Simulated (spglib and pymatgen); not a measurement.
Space group I4₁/acd, origin choice 1 (No. 142); a = 10.9959 Å, b = 10.9959 Å, c = 17.9408 Å, α = 90.00°, β = 90.00°, γ = 90.00°

```tsv
atom	site	symmetry	x	y	z
Be	32g	1	0.1252	0.0793	0.0643
Cl	16e	.2.	0.2500	0.1731	0.1250
Cl	16d	2..	0.0000	0.0000	0.1322
Cl	32g	1	0.0449	0.2101	0.0003
```

Q: List the spots of the zero-order Laue zone for the beam along [112].

A: one of each Friedel pair, out to 0.48 1/Å (kinematic intensities, thin crystal, no double diffraction; above 0.5 % of the strongest):

| hkl | g (1/Å) | d (Å) | I (%) |
|---|---|---|---|
| 2 -2 0 | 0.257 | 3.888 | 1.5 |
| 3 1 -2 | 0.308 | 3.242 | 100 |
| 1 3 -2 | 0.308 | 3.242 | 100 |
| 4 0 -2 | 0.380 | 2.628 | 34 |
| 0 4 -2 | 0.380 | 2.628 | 34 |
| 5 -1 -2 | 0.477 | 2.097 | 30 |
| 1 -5 2 | 0.477 | 2.097 | 30 |

Coordinates from mp-570974 of the Materials Project (computed, not measured). (spglib and pymatgen; tolerance 0.01 Å.)
